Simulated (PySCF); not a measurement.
Gas-phase reaction: 2 F + 3 InBr → InBr3 + 2 InF

Computed with PySCF (xtb for GFN2) and rigid-rotor harmonic-oscillator thermochemistry at 1 bar. † marks an energy on the PBE0/def2-TZVP geometry and frequencies; other levels use their own. Open shells (unrestricted): F (multiplicity 2); the rest are closed-shell singlets. GFN2 has no spin-polarisation term. Spin-orbit splitting is ignored; it lowers the true energy and changes the entropy of F. In: scalar-relativistic def2 core potential, no spin-orbit coupling. Br: all electrons, no relativistic terms.

ωB97X-V/def2-TZVP† gives ΔH°(298 K) = -748 kJ.

Problem. What do PBE0/def2-SVP†, GFN2-xTB, BLYP/def2-TZVP† give?

Solution. PBE0/def2-SVP†: -676 kJ; GFN2-xTB: -758 kJ; BLYP/def2-TZVP†: -713 kJ. For scale, ΔH°(298 K) is -748 kJ at this level, -737 kJ at ωB97M-V/def2-TZVP†, and runs from -900 to -450 kJ over the 18 levels computed.
